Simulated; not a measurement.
Worked example: self-consistent single point of PbO2 (Cmm2, 6 atoms in the cell) in the unnamed code.

Method of the run: PBE (plane waves, PAW; the unnamed code).

```
CELL_PARAMETERS angstrom
      4.97488     0.00000     0.00000
      0.00000     4.97488     0.00000
      0.00000     0.00000     3.40017
ATOMIC_POSITIONS crystal
  Pb 0.00000 0.00000 0.01470
  Pb 0.50000 0.50000 0.50000
  O  0.30700 0.30700 0.00000
  O  0.80700 0.19300 0.50000
  O  0.19300 0.80700 0.50000
  O  0.69300 0.69300 0.00000
```

Reference input (self-consistent single point, DFT, PBE, plane waves, default PAW files): basis.ecutwfc = 420 eV; kpoints.mp_grid.grid = 5 5 7; hamiltonian.xc = pbe; hamiltonian.pseudopotentials = {kind: paw} (the program's default PAW files); scf.occupations.method = fermi_dirac; scf.occupations.width = 0.1 eV. This run's input differs from it in these lines:

Input for the unnamed code:
```diff
@@ -13,3 +13,3 @@
 basis:
-  ecutwfc: 420.0 eV
+  ecutwfc: 630.0 eV
 kpoints:
```

The program printed (abridged):

```
SCF iter   1: F=—  HF=-26077.374462 eV  |F-HF|=—  |Δ(HF+E_count)|=         —  Δρ=3.31e-3  dr2=6.84e-3  ethr=1.77e-3  ⟨swp⟩=6.2  Hψ=5263  notcnv=0  defer=3
all-band conjugate gradients solve this SCF's bands
preconditioner: auto → Resta (q_TF=auto, 2.518 Å⁻¹)
SCF iter   2: F=—  HF=-26077.374666 eV  |F-HF|=—  |Δ(HF+E_count)|=   2.04e-4  Δρ=1.53e-3  dr2=9.73e-4  ethr=1.32e-5  ⟨swp⟩=2.0  Hψ=2382  notcnv=0  defer=3
   [... lines left out ...]
SCF iter   4: F=—  HF=-26077.375022 eV  |F-HF|=—  |Δ(HF+E_count)|=   1.58e-4  Δρ=1.29e-4  dr2=1.50e-5  ethr=6.86e-7  ⟨swp⟩=2.0  Hψ=1555  notcnv=0  defer=3
SCF iter   5: F=—  HF=-26077.375040 eV  |F-HF|=—  |Δ(HF+E_count)|=   1.81e-5  Δρ=1.52e-4  dr2=1.85e-5  ethr=2.89e-8  ⟨swp⟩=2.2  Hψ=2088  notcnv=0  defer=3
SCF iter   6: F=—  HF=-26077.375038 eV  |F-HF|=—  |Δ(HF+E_count)|=   2.25e-6  Δρ=3.83e-5  dr2=1.15e-6  ethr=2.89e-8  ⟨swp⟩=2.0  Hψ=1497  notcnv=0  defer=3
SCF iter   7: F=-26077.375038 eV  HF=-26077.375038 eV  |F-HF|=1.58e-8  |Δ(HF+E_count)|=   1.58e-7  Δρ=4.90e-6  dr2=2.73e-8  ethr=1.92e-10  ⟨swp⟩=9.6  Hψ=6683  notcnv=0
SCF 1 converged in 7 iterations: F = -26077.375038 eV  dr2 = 2.73e-8
Free energy (F): -26077.375038 eV
Internal energy: -26077.360606 eV  (E = F + TS)
E sigma→0 (E₀):  -26077.367822 eV
Entropy (-TS):   -0.014432 eV (-2.405 meV/atom)
Fermi energy:    8.246916 eV
--- Forces (eV/Å), atoms counted from 1 ---
  atom   1  Pb     0.00000000     0.00000000    -0.76424674
  atom   2  Pb    -0.00000000    -0.00000000    -0.00415468
  atom   3  O     -0.01367414    -0.01367414     0.00098752
  atom   4  O     -0.04057829     0.04057829     0.38321367
  atom   5  O      0.04057829    -0.04057829     0.38321367
  atom   6  O      0.01367414     0.01367414     0.00098752
--- Stress (GPa, compression-positive) ---
        6.933040      -0.133178      -0.000000
       -0.133178       6.933040      -0.000000
       -0.000000      -0.000000       8.468495
  P = ⅓ Tr σ = 7.4449 GPa (74.449 kbar)
  The stress holds the Pulay correction. Without it, at fixed plane waves, as pw.x and ABINIT print it: P = 7.4285 GPa
```

The run converged in 7 iterations. Against the reference run the free energy goes down by 4.5 meV/atom, the pressure hardly changes (7.43 to 7.44 GPa) and the largest force hardly changes (0.763 to 0.764 eV/Å).

The starting cell has typed, rounded lattice constants, without a prior relaxation at this level. Its lattice was rescaled by up to half a per cent. One atom was moved a little off its site on purpose. The unnamed code's pressure includes its estimate of the finite-basis (Pulay) stress. A gap is left out here, as mesh or smearing make it unsure.
